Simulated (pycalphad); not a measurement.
CALPHAD calculation (pycalphad, COST 507 light-alloy database (1999)), 1 atm. The data set is of 1999 and partly superseded. Amounts are mole fractions of atoms. Diffusion is slow at the low end, where real alloys seldom reach equilibrium.

Q: Give the equilibrium state of Al-14.19Zn (wt.%) at 380 K.

A: 
```
T = 380.00 K, P = 101325 Pa, N = 1 mol of atoms
G = -11389 J/mol, H = 2305 J/mol, S = 36.04 J/(mol K)  (SER reference)
chemical potentials (J/mol): Al -11068, Zn -16088
phase             fraction      x(Al)      x(Zn)
FCC_A1              0.9551     0.9801     0.0199
HCP_ZN              0.0449     0.0013     0.9987
```

Q: Give the equilibrium state of Al-14.19Zn (wt.%) at 900 K.

A: 
```
T = 900.00 K, P = 101325 Pa, N = 1 mol of atoms
G = -37787 J/mol, H = 22987 J/mol, S = 67.53 J/(mol K)  (SER reference)
chemical potentials (J/mol): Al -36124, Zn -62146
phase             fraction      x(Al)      x(Zn)
LIQUID              0.5050     0.9097     0.0903
FCC_A1              0.4950     0.9630     0.0370
```

FCC_A1 is fcc; HCP_ZN is hcp (Zn).
